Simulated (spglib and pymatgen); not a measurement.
Film: SrSnP, P4/nmm, origin choice 1 (No. 129), a = b = 4.3812 Å, c = 8.9822 Å, α = β = γ = 90.00°.

Substrate: TiO2, P4₂/mnm (No. 136), a = b = 4.5998 Å, c = 2.9592 Å, α = β = γ = 90.00°; face (110).

### Question
How well do low-index faces of SrSnP match TiO2 (110)? Give a small common cell within about 3 % in length and 1 % in angle.

### Answer
Several could match; the one computed here: lattice matching after Zur and McGill, cells up to 250 Å², about 3 % in length and 1 % in angle, strain as put on the film; geometry alone, chemistry at the interface ignored.

| film face | film meshes | substrate meshes | area (Å²) | side 1 (Å) | side 2 (Å) | angle (°) | strain 1 (%) | strain 2 (%) |
|---|---|---|---|---|---|---|---|---|
| (001) | 6 | 6 | 115.5 | 8.88 | 13.01 | 90.0 | +1.3 | -1.0 |
| (100) | 3 | 6 | 115.5 | 8.88 | 13.01 | 90.0 | -1.2 | -1.0 |
| (110) | 3 | 9 | 173.3 | 11.01 | 15.75 | 88.1 | +0.9 | +2.9 |
| (101) | 3 | 7 | 134.8 | 11.01 | 13.34 | 66.6 | +0.9 | +1.5 |

TiO2: Structure: Materials Project mp-2657, relaxed with DFT.

The structure is the DFT-relaxed one (GGA, GGA+U or r2SCAN) of Materials Project entry mp-8539. Analysis: spglib and pymatgen, 0.01 Å.
